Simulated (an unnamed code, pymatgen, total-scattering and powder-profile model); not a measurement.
## Which form of HAuS2?

Simulated with pymatgen: kinematic powder X-ray diffraction, neutral independent atoms without anomalous dispersion, Lorentz-polarisation factor of an unpolarised beam without monochromator; no thermal factor.

Reference patterns for X-rays of λ = 1 Å (the strongest 22 lines at most, each phase's strongest in the range = 100):

A. HAuS2: C2/m, a = 9.504 Å, b = 3.545 Å, c = 5.199 Å, β = 96.24°, 8 atoms in the cell, 5.00 g/cm³.

| 2θ (°) | d (Å) | I | hkl |
| --- | --- | --- | --- |
| 11.10 | 5.1680 | 91.1 | 001 |
| 12.15 | 4.7237 | 100.0 | 200 |
| 15.57 | 3.6923 | 80.6 | 2 0 -1 |
| 17.33 | 3.3190 | 35.6 | 110 |
| 17.37 | 3.3120 | 14.8 | 201 |
| 20.26 | 2.8425 | 32.8 | 1 1 -1 |
| 20.99 | 2.7454 | 66.8 | 111 |
| 22.31 | 2.5840 | 8.7 | 002 |
| 24.27 | 2.3785 | 11.7 | 2 0 -2 |
| 24.44 | 2.3619 | 8.1 | 400 |
| 24.52 | 2.3543 | 36.5 | 310 |

B. HAuS2: Pmn2_1, a = 3.537 Å, b = 9.592 Å, c = 5.411 Å, 8 atoms in the cell, 4.74 g/cm³.

| 2θ (°) | d (Å) | I | hkl |
| --- | --- | --- | --- |
| 5.98 | 9.5921 | 7.1 | 010 |
| 11.97 | 4.7961 | 55.0 | 020 |
| 12.18 | 4.7131 | 100.0 | 011 |
| 16.02 | 3.5892 | 9.9 | 021 |
| 17.33 | 3.3183 | 21.0 | 110 |
| 17.99 | 3.1974 | 2.6 | 030 |
| 19.45 | 2.9604 | 29.0 | 101 |
| 20.23 | 2.8464 | 2.0 | 120 |
| 20.36 | 2.8288 | 3.5 | 111 |
| 20.93 | 2.7528 | 20.9 | 031 |
| 21.30 | 2.7057 | 6.0 | 002 |
| 22.90 | 2.5192 | 38.9 | 121 |
| 24.07 | 2.3980 | 3.2 | 040 |
| 24.34 | 2.3718 | 19.1 | 130 |
| 24.50 | 2.3565 | 14.2 | 022 |

C. HAuS2: P-1, a = 4.531 Å, b = 5.863 Å, c = 6.288 Å, α = 93.56°, β = 90.03°, γ = 101.04°, 8 atoms in the cell, 5.32 g/cm³.

| 2θ (°) | d (Å) | I | hkl |
| --- | --- | --- | --- |
| 9.99 | 5.7425 | 100.0 | 010 |
| 14.74 | 3.8966 | 2.7 | 1 -1 0 |
| 15.74 | 3.6504 | 29.7 | 1 0 -1 |
| 15.94 | 3.6069 | 22.6 | 101 |
| 17.12 | 3.3587 | 32.8 | 1 -1 1 |
| 17.62 | 3.2641 | 15.0 | -1 1 1 |
| 17.82 | 3.2289 | 1.6 | 110 |
| 18.34 | 3.1377 | 12.9 | 002 |
| 19.68 | 2.9251 | 27.3 | 1 1 -1 |
| 20.06 | 2.8713 | 8.4 | 020 |
| 20.35 | 2.8300 | 8.7 | 0 1 -2 |
| 20.43 | 2.8201 | 11.4 | 111 |
| 21.48 | 2.6828 | 22.0 | 012 |
| 23.15 | 2.4917 | 16.7 | 1 -2 1 |
| 24.03 | 2.4020 | 10.1 | -1 2 1 |

All phases are invented structures, not known compounds.

Simulated profile: kinematic lines, pseudo-Voigt shape with a Gaussian part from the instrument and a Lorentzian part 0.9λ/(D cos θ) + 4ε tan θ from the sample; no absorption or asymmetry.

The scan: Cu Kα1+Kα2 X-rays, λ = 1.5406 Å (Kα1); 5° to 40° in steps of 0.02°; instrument width H² = U tan²θ + V tan θ + W with U = 0.0185, V = -0.00222, W = 0.00871 deg²; strongest peak 100000 counts, Poisson noise, background 0.5 % of it at low angle. Picked peaks:

```csv
2θ (°),height
17.157,93.9
18.783,100.0
24.097,71.5
26.871,36.9
31.457,24.4
32.599,48.8
34.695,6.1
37.801,7.6
38.198,26.0
```

Each line has a Kα2 partner, which isn't picked apart here.

**Question.** Which of the listed phases is the sample?

A (HAuS2, C2/m): its lines 001 (d = 5.168 Å) at 17.16°, 2 0 -1 (d = 3.692 Å) at 24.10° and 002 (d = 2.584 Å) at 34.70° stand free of the others.

The sample is form A alone (an ideal sample).

Wall times in the study that this comes from, which may hold more runs than are used here (HAuS2), all on 4 threads of Intel Xeon Platinum 8559C (Emerald Rapids), shared host:

| program | run | level | atoms | k-mesh | cutoff | runs | wall time |
| --- | --- | --- | --- | --- | --- | --- | --- |
| pymatgen | X-ray powder pattern | – | – | – | – | 3 | 1.1 s each |
| unnamed code | cell relaxation | PBE | 4 | 8×8×5 | 420 eV | 1 | 20 s |
| unnamed code | cell relaxation | PBE | 8 | 7×3×5 | 420 eV | 1 | 30 s |
| unnamed code | cell relaxation | PBE | 8 | 6×5×4 | 420 eV | 1 | 77 s |

[Logs are printed without paths, hosts, clocks, repeated set-up lines and the standing remarks that a program may print on its own settings, such as how far it seeks lower states.]

[A formula made up here can match a known compound.]
